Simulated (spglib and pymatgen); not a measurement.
```
CELL_PARAMETERS angstrom
      2.01716     1.16460    16.44543
     -2.01716     1.16460    16.44543
      0.00000    -2.32921    16.44543
ATOMIC_POSITIONS crystal
  Zn 0.00200 0.00200 0.00200
  Zn 0.39793 0.39793 0.39793
  Zn 0.79937 0.79937 0.79937
  Zn 0.20000 0.20000 0.20000
  Zn 0.60063 0.60063 0.60063
  Se 0.44863 0.44863 0.44863
  Se 0.84967 0.84967 0.84967
  Se 0.25020 0.25020 0.25020
  Se 0.65103 0.65103 0.65103
  S  0.05010 0.05010 0.05010
```

Problem. Give the reciprocal lattice vectors (with 2π) and the volume of the Brillouin zone.

Solution. rows in 1/Å:
```
 1.5574   0.8992   0.1274
-1.5574   0.8992   0.1274
 0.0000  -1.7984   0.1274
```

Zone volume 1.070 Å⁻³.

Problem. How many irreducible k-points remain of a Γ-centred 7×7×7 mesh, with time reversal?

Solution. 44 of 343.

Structure: Materials Project mp-1215566, relaxed with DFT. Worked out with spglib and pymatgen to 0.01 Å.
